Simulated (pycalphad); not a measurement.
All values are pycalphad results on the COST 507 light-alloy database (1999) (1 atm), not direct measurements. The data set is of 1999 and partly superseded. Kinetics are ignored, which matters at the lower temperatures.

Molar enthalpy of Cr-1.06Al (at.%) in equilibrium (SER reference):

```tsv
T (K)	H (kJ/mol)	phases
2350	100.56	liquid
2250	95.58	liquid
2150	69.13	bcc
2050	63.36	bcc
1950	57.91	bcc
1850	52.77	bcc
1750	47.91	bcc
1650	43.33	bcc
1550	39.00	bcc
1450	34.90	bcc
1350	31.02	bcc
1250	27.35	bcc
1150	23.86	bcc
1050	20.53	bcc
950	17.36	bcc
850	14.33	bcc
750	11.41	bcc
650	8.61	bcc
550	5.90	bcc
```

Cooling from 2250 K to 2150 K, across the freezing range, releases 26.5 kJ/mol, or 511 J/g. The slope is 50 J/(mol K) in the liquid and 58 J/(mol K) just below the solidus, where it includes any heat of precipitation. Liquidus 2181 K, solidus 2181 K. Changes were sought between steps of 100 K, so a narrower field can be missed.
